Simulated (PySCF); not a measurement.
Gas-phase reaction: 2 HSiNH2 + O2 + trisilylamine → 2 SiO + 3 H3SiNH2

Method: PySCF energies plus ideal-gas RRHO corrections (1 bar). † marks an energy on the PBE0/def2-TZVP geometry and frequencies; other levels use their own. MP2 freezes the core. 6-31G* has spherical d functions here. Open shells (unrestricted): O2 (multiplicity 3); the rest are closed-shell singlets. HSiNH2, H3SiNH2: computed as isolated molecules; such fragments, hydroxides, amides, oligomers or adducts are transient or little studied in the gas. MP2 isn't extrapolated to the basis-set limit.

r2SCAN/def2-TZVP† gives ΔH°(298 K) = -408 kJ.

Q: What do HF/6-31G*, MP2/def2-SVP†, HF/def2-TZVP† give?

A: HF/6-31G*: -323 kJ; MP2/def2-SVP†: -439 kJ; HF/def2-TZVP†: -360 kJ. For scale, ΔH°(298 K) is -408 kJ at this level, -443 kJ at ωB97M-V/def2-TZVP†, and runs from -507 to -323 kJ over the 17 levels computed.
